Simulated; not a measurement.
Consider interstitial N in monoclinic ZrO2, charge state -1. Level of theory: PBE, PAW (plane waves to 420 eV).

Settings of the input:

Input for a build of the program from before 0.2:
```yaml
basis:
  ecutwfc: 420
  ecutrho_ratio: 4
  xc_grid: 2
kpoints:
  mp_grid: { grid: [1, 1, 1] }
hamiltonian:
  xc: pbe
  dispersion: none
  pseudopotentials: { kind: paw }
total_charge: -1
scf:
  occupations: { method: fermi_dirac, width: 0.01 }
  n_bands: 414
  lower_state_search: "off"
neb:
  images: 5
  f_tol: 0.05
  max_iterations: 50
  parallel_images: "off"
```

End of the output, shortened:

```
NEB iter  47: max|band force component| = 4.951e-2 eV/Å  barrier→ = 1.4824 eV  barrier← = 1.7481 eV  CI = image 5  an image goes back on the path  Δτ_max = 0.6140 Å  (671 SCF iters)
SCF 354 converged in 11 iterations: F = -170734.840022 eV  dr2 = 2.12e-8
NEB iter  48: max|band force component| = 2.909e0 eV/Å  barrier→ = 1.7010 eV  barrier← = 1.9667 eV  CI = image 5  Δτ_max = 0.1981 Å  (11 SCF iters)
SCF 355 converged in 7 iterations: F = -170735.724679 eV  dr2 = 5.07e-8
SCF 356 converged in 7 iterations: F = -170735.673750 eV  dr2 = 6.99e-8
SCF 357 converged in 8 iterations: F = -170736.055595 eV  dr2 = 4.69e-8
SCF 358 converged in 9 iterations: F = -170736.004526 eV  dr2 = 8.91e-8
SCF 359 converged in 9 iterations: F = -170734.953239 eV  dr2 = 1.38e-8
NEB iter  49: max|band force component| = 2.088e0 eV/Å  barrier→ = 1.5878 eV  barrier← = 1.8534 eV  CI = image 5  Δτ_max = 0.1935 Å  (40 SCF iters)
SCF 360 converged in 8 iterations: F = -170735.656883 eV  dr2 = 4.59e-8
SCF 361 converged in 8 iterations: F = -170735.743270 eV  dr2 = 6.00e-8
SCF 362 converged in 9 iterations: F = -170736.117077 eV  dr2 = 2.92e-8
SCF 363 converged in 9 iterations: F = -170735.844240 eV  dr2 = 9.32e-8
SCF 364 converged in 9 iterations: F = -170734.981885 eV  dr2 = 2.18e-8
NEB iter  50: max|band force component| = 6.950e-1 eV/Å  barrier→ = 1.5591 eV  barrier← = 1.8248 eV  CI = image 5  Δτ_max = 0.0678 Å  (43 SCF iters)
Free energy (F): -170734.981885 eV
Harris-Foulkes:  -170734.981885 eV  (|F-HF|=2.19e-8)
Internal energy: -170734.981885 eV  (E = F + TS)
E sigma→0 (E₀):  -170734.981885 eV
Fermi energy:    12.785953 eV
  max |Σ_I F_I| component: 1.47e-4 eV/Å
  band table: 414 bands, the self-consistency loop's own, not solved further and not probed for missing levels
```

Task: The run ended here. Did the program accept it as a result?

Result: No. It said: NEB band did not converge after 50 iterations, 2 of which met `neb.f_tol` and sent the band, or an image, back on the path (`neb.climbing`): max|band force component| = 6.95e-1 eV/Å (threshold 5.0e-2); raise `neb.max_iterations` in a new run, which can start from the last band evaluated (`neb.initial_path`, with `crystal.atoms` and `neb.final_atoms` set to its first and last images), add images, or start from endpoints closer to local minima.
